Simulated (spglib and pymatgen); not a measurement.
Input:

```
SmInCu
1.0
    7.51480     0.00000     0.00000
   -3.75740     6.50801     0.00000
    0.00000     0.00000     4.01797
Sm In Cu
3 3 3
Direct
  0.41280   0.41280   0.50000
  0.00000   0.58720   0.50000
  0.58720   0.00000   0.50000
  0.75090   0.75090   0.00000
  0.00000   0.24910   0.00000
  0.24910   0.00000   0.00000
  0.66667   0.33333   0.00000
  0.33333   0.66667   0.00000
  0.00000   0.00000   0.50000
```

Q: What is the symmetry of this crystal? Give space group, standard cell and sites.

A: Hexagonal, point group -6m2, Pearson symbol hP9; the primitive cell holds 9 atoms. Sites, in one of the equivalent choices of origin:

Space group P-62m (No. 189); a = 7.515 Å, b = 7.515 Å, c = 4.018 Å, α = 90.00°, β = 90.00°, γ = 120.00°

```
atom  site  symmetry       x       y       z
----  ----  --------  ------  ------  ------
Sm      3g       m2m  0.4128  0.4128  0.5000
In      3f       m2m  0.0000  0.2491  0.0000
Cu      2c      -6..  0.3333  0.6667  0.0000
Cu      1b      -62m  0.0000  0.0000  0.5000
```

The structure is the DFT-relaxed one (GGA, GGA+U or r2SCAN) of Materials Project entry mp-1179530. (spglib and pymatgen; tolerance 0.01 Å.)
